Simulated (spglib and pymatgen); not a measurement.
TiBi$_{2}$O$_{5}$: orthorhombic, a = 15.8474 Å, b = 5.5821 Å, c = 5.5181 Å, α = 90.00°, β = 90.00°, γ = 90.00°.

### Question
Give the spacings of the planes (001) and (-2 3 0) and the angle between them.

### Answer
d(001) = 5.518 Å, d(-2 3 0) = 1.811 Å, angle between normals 90.0°; both lie in the zone [-3 -2 0].

### Question
Give the spacings of the planes (103) and (120) and the angle between them.

### Answer
d(103) = 1.827 Å, d(120) = 2.749 Å, angle between normals 88.9°; both lie in the zone [-6 3 2].

### Question
Compute d for (-1 -1 2) and (-1 2 1) and their interplanar angle.

### Answer
d(-1 -1 2) = 2.444 Å, d(-1 2 1) = 2.460 Å, angle between normals 88.1°; both lie in the zone [-5 -1 -3].

Structure: Materials Project mp-752676, relaxed with DFT. Worked out with spglib and pymatgen to 0.01 Å.
